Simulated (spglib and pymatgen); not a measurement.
Ag₂S in P2₁/c

```cif
data_Ag8S4
_chemical_formula_sum 'Ag8 S4'
_space_group_name_H-M_alt 'P21/c'
_space_group_IT_number 14
_space_group_name_Hall '-P 2ybc'
_cell_length_a 4.55435
_cell_length_b 7.02112
_cell_length_c 9.34360
_cell_angle_alpha 90.000
_cell_angle_beta 117.388
_cell_angle_gamma 90.000
loop_
_atom_site_label
_atom_site_type_symbol
_atom_site_symmetry_multiplicity
_atom_site_Wyckoff_symbol
_atom_site_fract_x
_atom_site_fract_y
_atom_site_fract_z
_atom_site_occupancy
Ag1 Ag 4 e 0.02453 0.96027 0.26879 1
Ag2 Ag 4 e 0.30292 0.17627 0.07126 1
S1 S 4 e 0.23137 0.71592 0.15493 1
```

Question: Describe the stacking of atomic layers parallel to (100) and the surface mesh of an ideal cut.

Answer: Surface mesh 7.021 Å × 9.344 Å, angle 90.0°, area 65.60 Å². The stacking repeats (up to a lateral shift) every 4.044 Å. Layers (atoms within 0.1 Å grouped), per mesh:

```json
[
 {"layer": "1", "height (Å)": "0.00", "atoms": "Ag2", "gap to next (Å)": "0.29"},
 {"layer": "2", "height (Å)": "0.29", "atoms": "S2", "gap to next (Å)": "0.84"},
 {"layer": "3", "height (Å)": "1.13", "atoms": "Ag2", "gap to next (Å)": "0.20"},
 {"layer": "4", "height (Å)": "1.32", "atoms": "Ag2", "gap to next (Å)": "0.84"},
 {"layer": "5", "height (Å)": "2.16", "atoms": "S2", "gap to next (Å)": "0.29"},
 {"layer": "6", "height (Å)": "2.45", "atoms": "Ag2", "gap to next (Å)": "1.59"}
]
```

Structure: Materials Project mp-1102900, relaxed with DFT. Analysis: spglib and pymatgen, 0.01 Å.
